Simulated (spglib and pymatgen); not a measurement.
**RbBiO3 in Pm-3m**

```cif
data_BiO3Rb
_chemical_formula_sum 'Rb1 Bi1 O3'
_space_group_name_H-M_alt 'Pm-3m'
_space_group_IT_number 221
_space_group_name_Hall '-P 4 2 3'
_cell_length_a 4.25982
_cell_length_b 4.25982
_cell_length_c 4.25982
_cell_angle_alpha 90.000
_cell_angle_beta 90.000
_cell_angle_gamma 90.000
loop_
_atom_site_label
_atom_site_type_symbol
_atom_site_symmetry_multiplicity
_atom_site_Wyckoff_symbol
_atom_site_fract_x
_atom_site_fract_y
_atom_site_fract_z
_atom_site_occupancy
Rb1 Rb 1 a 0.00000 0.00000 0.00000 1
Bi1 Bi 1 b 0.50000 0.50000 0.50000 1
O1 O 3 c 0.00000 0.50000 0.50000 1
```

Problem. How many optical modes are there at Γ, of which symmetry, and which show in IR and Raman spectra?

Solution. Point group m-3m, 5 atoms in the primitive cell, 15 modes. Γ = 4T1u + T2u. Acoustic: T1u. IR active: 3T1u. Raman active: none. Silent: T2u. (Labels as in phonopy's character tables, standard setting.)

Problem. State what symmetry allows for the dielectric, piezoelectric and elastic tensors.

Solution. Point group: m-3m
Centre of inversion: yes
Chiral (Sohncke) group: no
Spontaneous polarisation: forbidden
Dielectric tensor: 1 independent; non-zero ε11, ε22, ε33
Piezoelectric tensor: all zero
Elastic tensor: 3 independent; non-zero C11, C12, C13, C22, C23, C33, C44, C55, C66

(Cartesian frame: a along x, b in the xy plane; Voigt indices.)

The structure is the DFT-relaxed one (GGA, GGA+U or r2SCAN) of Materials Project entry mp-975384. By spglib and pymatgen, symprec 0.01 Å.
